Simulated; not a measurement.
Consider Ta vacancy in Ta3N5 (Cmcm), charge state -5. These are PBE, PAW (plane waves to 420 eV) values and carry that method's errors.

Settings of the input:

Input for a build of the program from before 0.2:
```yaml
basis:
  ecutwfc: 420
  ecutrho_ratio: 4
  xc_grid: 2
kpoints:
  mp_grid: { grid: [1, 1, 1] }
hamiltonian:
  xc: pbe
  dispersion: none
  pseudopotentials: { kind: paw }
total_charge: -5
scf:
  occupations: { method: fermi_dirac, width: 0.01 }
  n_bands: 407
  lower_state_search: "off"
neb:
  images: 5
  f_tol: 0.05
  max_iterations: 50
  parallel_images: "off"
  order_check: false
```

End of the output, shortened:

```
SCF 242 converged in 7 iterations: F = -370698.742651 eV  dr2 = 1.83e-8
NEB iter  48: max|band force component| = 2.977e-1 eV/Å  barrier→ = 4.8937 eV  barrier← = 4.5606 eV  CI = image 3  Δτ_max = 0.0905 Å  (39 SCF iters)
SCF 243 converged in 9 iterations: F = -370698.017592 eV  dr2 = 3.16e-8
SCF 244 converged in 9 iterations: F = -370695.471023 eV  dr2 = 6.67e-8
SCF 245 converged in 9 iterations: F = -370695.657916 eV  dr2 = 9.93e-8
SCF 246 converged in 9 iterations: F = -370696.364413 eV  dr2 = 4.47e-8
SCF 247 converged in 7 iterations: F = -370698.744955 eV  dr2 = 3.25e-8
NEB iter  49: max|band force component| = 3.616e0 eV/Å  barrier→ = 5.1043 eV  barrier← = 4.7711 eV  CI = image 2  Δτ_max = 0.0459 Å  (43 SCF iters)
SCF 248 converged in 9 iterations: F = -370698.057874 eV  dr2 = 2.05e-8
SCF 249 converged in 10 iterations: F = -370695.431027 eV  dr2 = 2.15e-8
SCF 250 converged in 9 iterations: F = -370695.695013 eV  dr2 = 5.33e-8
SCF 251 converged in 8 iterations: F = -370696.303401 eV  dr2 = 8.79e-8
SCF 252 converged in 6 iterations: F = -370698.744244 eV  dr2 = 7.14e-8
NEB iter  50: max|band force component| = 3.218e0 eV/Å  barrier→ = 5.1443 eV  barrier← = 4.8111 eV  CI = image 2  Δτ_max = 0.0919 Å  (42 SCF iters)
Free energy (F): -370698.744244 eV
Harris-Foulkes:  -370698.744244 eV  (|F-HF|=1.43e-8)
Internal energy: -370698.744244 eV  (E = F + TS)
E sigma→0 (E₀):  -370698.744244 eV
Entropy (-TS):   -0.000000 eV (-0.000 meV/atom)
Fermi energy:    12.852107 eV
  max |Σ_I F_I| component: 1.29e-4 eV/Å
  band table: 407 bands, the self-consistency loop's own, not solved further and not probed for missing levels
```

Problem. The run ended here. Did the program accept it as a result?

Solution. No. It said: NEB band did not converge after 50 iterations: max|band force component| = 3.22e0 eV/Å (threshold 5.0e-2); raise `neb.max_iterations` in a new run, which can start from the last band evaluated (`neb.initial_path`, with `crystal.atoms` and `neb.final_atoms` set to its first and last images), add images, or start from endpoints closer to local minima.
